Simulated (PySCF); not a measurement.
Gas-phase reaction: 4 GeH3Cl → GeH4 + Ge3H8 + 2 Cl2

Computed with PySCF and rigid-rotor harmonic-oscillator thermochemistry at 1 bar. † marks an energy on the PBE0/def2-TZVP geometry and frequencies; other levels use their own. MP2 freezes the core. 6-31G* has spherical d functions here. All species are closed-shell singlets. B3LYP is the form with VWN-RPA correlation. Ge: all electrons, no relativistic terms. MP2 isn't extrapolated to the basis-set limit.

```csv
level,"ΔH°(298 K), kJ"
B3LYP/6-31G*,___
HF/6-31G*,650
HF/def2-TZVP†,___
MP2/def2-SVP†,610
ωB97X-V/def2-TZVP†,562
```

### Question
Fill in the missing entries.

### Answer

- B3LYP/6-31G*, ΔH°(298 K), kJ: 559
- HF/def2-TZVP†, ΔH°(298 K), kJ: 641
